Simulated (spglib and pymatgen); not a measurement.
Simulated powder pattern, Fe Kα, λ = 1.93735 Å (kinematic, ideal powder, no thermal factors, no anomalous dispersion; the 14 strongest lines at most, above 1 %, up to 2θ = 90°):

```csv
2θ (°),I/Imax (%)
29.44,11
42.70,47
44.18,100
44.25,38
48.01,13
51.56,20
52.16,36
52.36,47
70.75,20
73.60,7.7
75.16,8.2
76.40,13
81.45,8.8
87.86,24
```

Problem. Which structure gives this pattern?
A) TmAgSn, P6₃mc (No. 186), a = b = 4.6656 Å, c = 7.3349 Å, α = β = 90.00°, γ = 120.00°
B) TmNiSn, Pnma (No. 62), a = 6.9894 Å, b = 4.4066 Å, c = 7.5973 Å, α = β = γ = 90.00°
C) TmSnPd, P-62m (No. 189), a = b = 7.5194 Å, c = 3.8717 Å, α = β = 90.00°, γ = 120.00°
D) Tm2InNi2, Cmmm (No. 65), a = 3.8457 Å, b = 14.0575 Å, c = 3.5773 Å, α = β = γ = 90.00°

Solution. B, TmNiSn, Pnma (No. 62), a = 6.9894 Å, b = 4.4066 Å, c = 7.5973 Å, α = β = γ = 90.00°

Other candidates: TmAgSn, DFT-relaxed, Materials Project mp-6917; TmSnPd, DFT-relaxed, Materials Project mp-1078911; Tm2InNi2, DFT-relaxed, Materials Project mp-1068283.

The structure is the DFT-relaxed one (GGA, GGA+U or r2SCAN) of Materials Project entry mp-1102179. Worked out with spglib and pymatgen to 0.01 Å.
